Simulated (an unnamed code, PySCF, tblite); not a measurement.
Breaking a bond: PH, triplet.

- GFN2-xTB, 300 K electronic temperature (tblite)
- FCI = full CI/cc-pVTZ, frozen core in the unnamed code
- UHF/cc-pVTZ (unnamed code)
- UMP2 = MP2 on UHF/cc-pVTZ, frozen core run with the unnamed code
- CASSCF(6,5)/cc-pVTZ (unnamed code)
- MRCISD+Q = FIC MRCISD+Q on CASSCF(6,5)/cc-pVTZ, frozen core run with the unnamed code
- NEVPT2 = unnamed code with SC NEVPT2 on CASSCF(6,5)/cc-pVTZ, frozen core
- NEVPT4(SD) = FIC NEVPT4(SD) on CASSCF(6,5)/cc-pVTZ, frozen core (unnamed code)
- UCCSDT = CCSDT on UHF/cc-pVTZ, frozen core (unnamed code)
- UCCSDT(Q) = CCSDT(Q) on UHF/cc-pVTZ, frozen core (unnamed code)
- UKS-B3LYP = unrestricted B3LYP/cc-pVTZ run with the unnamed code
- UKS-PBE0 = unrestricted PBE0/cc-pVTZ (unnamed code)
- UKS-PBE = unrestricted PBE/cc-pVTZ (unnamed code)
- UKS-B3LYP/6-31G* = unrestricted B3LYP/6-31G*, spherical d run with PySCF 2.14.0
- UMP2/3-21G = unrestricted MP2 (frozen core)/3-21G run with PySCF
- UKS-BP86/6-31G* = unrestricted BP86/6-31G*, spherical d in PySCF

Minimum and curvature come from a quartic fit to the scan points round the minimum, the wavenumber from the most abundant isotopes. The energy at the longest distance isn't given for restricted levels, nor where a curve turns over.

```csv
method,R at the minimum / Å,force constant / mdyn Å⁻¹,E(5.68 Å) − E(min) / kcal/mol,harmonic wavenumber / cm⁻¹
GFN2-xTB,1.399,2.96,94.6,2270
FCI,1.430,3.16,70.2,2340
UHF,1.415,3.57,51.2,2490
UMP2,1.420,3.39,65.6,2430
"CASSCF(6,5)",1.434,2.77,59.7,2190
MRCISD+Q,1.433,3.44,69.9,2440
NEVPT2,1.440,3.84,66.5,2590
NEVPT4(SD),1.435,3.50,69.2,2470
UCCSDT,1.429,3.16,70.1,2350
UCCSDT(Q),1.429,3.16,70.1,2340
UKS-B3LYP,1.431,3.13,76.5,2330
UKS-PBE0,1.431,3.22,73.5,2370
UKS-PBE,1.443,2.99,74.4,2280
UKS-B3LYP/6-31G*,1.436,3.17,74.6,2350
UMP2/3-21G,1.455,2.78,47.0,2200
UKS-BP86/6-31G*,1.449,2.98,76.8,2280
```

The unrestricted determinant behind UHF, UMP2, UCCSDT, UCCSDT(Q), UMP2/3-21G is spin-contaminated at 1.92 to 5.68 Å (<S²> up to 3.0, against 2.00 for a pure triplet). The unrestricted determinant behind UKS-B3LYP, UKS-PBE0, UKS-PBE, UKS-B3LYP/6-31G*, UKS-BP86/6-31G* is spin-contaminated at 2.39 to 5.68 Å (<S²> up to 3.0, against 2.00 for a pure triplet).
